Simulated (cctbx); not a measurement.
# A disordered crystal of nominal TlInFe2Se4

Cell a = 6.0410 Å, b = 6.0410 Å, c = 11.8930 Å, α = 90.00°, β = 90.00°, γ = 90.00°; space group I-42m (no. 121); nominal formula TlInFe2Se4.

The data are simulated with cctbx, not measured: Cu Kα, λ = 1.54184 Å, to d = 0.83 Å, 70 % of the full sphere, strongest reflection 5000 counts, noise from counting, a 4 % proportional error and a noise floor of 8 counts (s.d.); no absorption, and some extinction, which the refinements don't model.

With every site full:

```text
Rint 0.043, 230 unique reflections to 0.83 A
cycle     R1     wR2    GooF  max shift (A)
   1  0.1185  0.2466   6.067   0.00075
   2  0.0236  0.0531   1.307   0.00002
final R1 0.0236 wR2 0.0531 GooF 1.307  parameters 12  data/parameter 19.2
atom        x        y        z      Ueq    occ   su(xyz)  su(Uiso or U11)
Tl1    0.50000  0.50000  0.00000   0.0028  1.000  0.00000  0.0005
In1    0.00000  0.00000  0.00000   0.0121  1.000  0.00000  0.0010
Se1    0.26517  0.73483  0.13374   0.0052  1.000  0.00032  0.0006
Fe2    0.50000  0.00000  0.25000   0.0006  1.000  0.00000  0.0006  NPD
difference map: max 1.08 min -1.87 rms 0.29
Q1    0.0000  0.5000  0.2803    8    1.10  0.36 A from Fe2
Q2    0.0000  0.0000  0.4688    4    0.92  0.37 A from Tl1
Q3    0.0770  0.0770  0.2998    8    0.70  1.56 A from Se1
Q4    0.0872  0.0872  0.3953    8    0.70  1.31 A from Se1
Q5    0.0029  0.2161  0.0481   16    0.67  1.43 A from In1
Q6    0.0189  0.2549  0.2484   16    0.63  1.49 A from Fe2
```

With the occupancies of the suspect sites free, each still typed as its main element:

```text
Rint 0.043, 230 unique reflections to 0.83 A
cycle     R1     wR2    GooF  max shift (A)
   1  0.0713  0.1538   3.801   0.00248
   5  0.0174  0.0373   0.921   0.00002
final R1 0.0173 wR2 0.0372 GooF 0.920  parameters 14  data/parameter 16.4
atom        x        y        z      Ueq    occ   su(xyz)  su(Uiso or U11)
Tl1    0.50000  0.50000  0.00000   0.0032  1.000  0.00000  0.0003
In1    0.00000  0.00000  0.00000   0.0084  0.922  0.00000  0.0007
Se1    0.26480  0.73520  0.13368   0.0062  1.000  0.00021  0.0004
Fe2    0.50000  0.00000  0.25000   0.0050  1.063  0.00000  0.0007
su of occupancy In1: 0.006
su of occupancy Fe2: 0.010
difference map: max 0.76 min -0.97 rms 0.21
Q1    0.0026  0.2265  0.0483   16    0.77  1.48 A from In1
Q2    0.0924  0.0924  0.3953    8    0.67  1.27 A from Se1
Q3    0.0836  0.0836  0.3010    8    0.66  1.51 A from Se1
Q4    0.0180  0.2641  0.2482   16    0.60  1.43 A from Fe2
Q5    0.0829  0.3493  0.8046   16    0.58  1.23 A from Fe2
Q6    0.9975  0.2576  0.1447   16    0.54  1.59 A from Se1
```

**Question.** What is the disorder?

X-rays count electrons. In1 refines to 0.922(0.006), or 45.2 electrons; the site truly holds 0.85 In and 0.15 Fe, 45.5 electrons, which is 0.930 of In; Fe2 refines to 1.063(0.010), or 27.6 electrons; the site truly holds 0.925 Fe and 0.075 In, 27.7 electrons, which is 1.066 of Fe. A value under 1 can't tell vacancies from a lighter guest, and one over 1 needs a heavier guest; chemistry or a second radiation must settle which. Occupancy correlates with U and the scale, and the two elements' form factors differ in shape, so the match is approximate.

Freeing them takes R1 from 0.0236 to 0.0173 and GooF from 1.31 to 0.92.

This is a model crystal, built by substitution and not relaxed, with assumed displacement parameters.

Wall times of the underlying runs (cctbx, TlInFe2Se4), all on 1 thread of Intel Xeon at 2.60GHz (Ice Lake), shared host:

| run | wall time |
| --- | --- |
| refinement (altered settings) | 0.34 s |
| refinement | 0.46 s |

[Middle refinement cycles are left out of these outputs.]

[Logs are printed without paths, hosts, clocks, repeated set-up lines and the standing remarks that a program may print on its own settings, such as how far it seeks lower states.]
